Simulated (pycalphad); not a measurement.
**Effect of Sn content in Al-Zn-Sn**

Computed with pycalphad from the COST 507 light-alloy database (1999), at 1 atm. The data set is of 1999 and partly superseded. Phase fractions are per mole of atoms.

```csv
alloy,liquidus (°C),first solid,solidus (°C),phases at 147 °C
Al-0.57Zn-0.4Sn (at.%),656,fcc,225,"fcc 1.00, bct (Sn) under 0.01"
Al-0.57Zn-1.61Sn (at.%),648,fcc,225,"fcc 0.98, bct (Sn) 0.02"
Al-0.57Zn-3.22Sn (at.%),640,fcc,225,"fcc 0.97, bct (Sn) 0.03"
Al-0.57Zn-4.83Sn (at.%),632,fcc,225,"fcc 0.95, bct (Sn) 0.05"
Al-0.57Zn-6.44Sn (at.%),(withheld),fcc,225,(withheld)
```

Q: Some entries are withheld; supply them.

A: 
- Al-0.57Zn-6.44Sn (at.%), liquidus (°C): 625
- Al-0.57Zn-6.44Sn (at.%), phases at 147 °C: fcc 0.94, bct (Sn) 0.06
